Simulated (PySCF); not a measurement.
Gas-phase reaction: 2 In2O + 6 H2 = 4 InH3 + O2

Energies from PySCF (xtb for GFN2), thermal terms from the rigid-rotor harmonic-oscillator model, ideal gas at 1 bar. † marks an energy on the PBE0/def2-TZVP geometry and frequencies; other levels use their own. MP2 and CCSD(T) freeze the core. Open shells (unrestricted): O2 (multiplicity 3); the rest are closed-shell singlets. GFN2 has no spin-polarisation term. In: scalar-relativistic def2 core potential, no spin-orbit coupling. InH3: computed as isolated molecules; such fragments, hydroxides, amides, oligomers or adducts are transient or little studied in the gas. MP2 isn't extrapolated to the basis-set limit; its ΔH°(298 K) is 812.5 kJ in def2-SVP and 960.2 kJ in def2-TZVPP. CCSD(T) isn't extrapolated to the basis-set limit; its ΔH°(298 K) is 779.1 kJ in def2-SVP and 840.5 kJ in def2-TZVPP. The harmonic model lacks anharmonicity and excited electronic states, which grow with temperature; levels with a mode under 35 cm⁻¹ are left out. Soft modes under 120 cm⁻¹ make the harmonic entropy rough for In2O. Warning, large T1 diagnostic: In2O (CCSD(T)/def2-TZVPP†).

```csv
level,"ΔE electronic, kJ","ΔH°(298 K), kJ","ΔS°(298 K), J/K","ΔG°(1200 K), kJ"
CCSD(T)/def2-TZVPP†,855,841,-271,1194
GFN2-xTB,1238,1227,-259,1560
MP2/def2-TZVPP†,975,960,-271,1314
PBE/def2-TZVP†,856,842,-271,1195
PBE0/def2-QZVP†,784,770,-271,1123
PBE0/def2-SVP†,728,714,-271,1067
PBE0/def2-TZVP,781,766,-271,1120
LDA/def2-TZVP†,762,747,-271,1101
```
ΔH° is lowest at PBE0/def2-SVP† and highest at GFN2-xTB. No reference value is set beside these.
